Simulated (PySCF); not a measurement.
Cl8Si3. Atoms are numbered in the order given.

```xyz
11

Cl     1.9268     1.6805    -1.5400
Si     1.9384     0.0000    -0.3479
Cl     1.9268    -1.6805    -1.5400
Cl     3.6125     0.0000     0.8487
Si     0.0000     0.0000     0.9496
Cl     0.0000    -1.7028     2.1268
Cl     0.0000     1.7028     2.1268
Si    -1.9384     0.0000    -0.3479
Cl    -1.9268     1.6805    -1.5400
Cl    -3.6125     0.0000     0.8487
Cl    -1.9268    -1.6805    -1.5400
```

Geometry: B3LYP-D3(BJ)/def2-SVP. Other conformers were not sampled.

Method: B3LYP-D3(BJ)/def2-SVP in PySCF 2.14.0.

Frequencies are harmonic and unscaled.

A small imaginary wavenumber (i) marks a very flat motion, where grid noise or a shallow saddle decides the sign.

Problem. Give all harmonic wavenumbers and intensities. (An estimate is asked for; the answer gives what the named calculation found.)

Solution. 
```csv
mode,ν (cm⁻¹),IR (km/mol),moving atoms (share of kinetic energy)
1,14i,0.0,Cl 98 %
2,29,0.0,Cl 98 %
3,46,0.3,Cl 94 %
4,56,0.0,Cl 98 %
5,62,1.2,Cl 93 %
6,68,2.2,Cl 92 %
7,105,0.0,Cl 95 %
8,108,0.2,Cl 93 %
9,116,0.0,Cl 97 %
10,128,0.0,Cl 98 %
11,149,1.6,"Cl 90 %, Si 10 %"
12,172,7.8,"Cl 85 %, Si 15 %"
13,181,7.7,"Cl 84 %, Si 16 %"
14,184,0.0,"Cl 83 %, Si 17 %"
15,208,1.6,"Cl 76 %, Si 24 %"
16,229,5.1,"Cl 67 %, Si 33 %"
17,234,64.8,"Si 53 %, Cl 47 %"
18,323,2.8,"Cl 79 %, Si 21 %"
19,401,86.0,"Cl 66 %, Si 34 %"
20,486,106.7,"Cl 52 %, Si 48 %"
21,587,6.4,"Si 67 %, Cl 33 %"
22,588,5.5,"Si 72 %, Cl 28 %"
23,592,0.0,"Si 65 %, Cl 35 %"
24,607,83.2,"Si 73 %, Cl 27 %"
25,609,128.3,"Si 82 %, Cl 18 %"
26,611,330.7,"Si 65 %, Cl 35 %"
27,616,91.7,"Si 72 %, Cl 28 %"
```
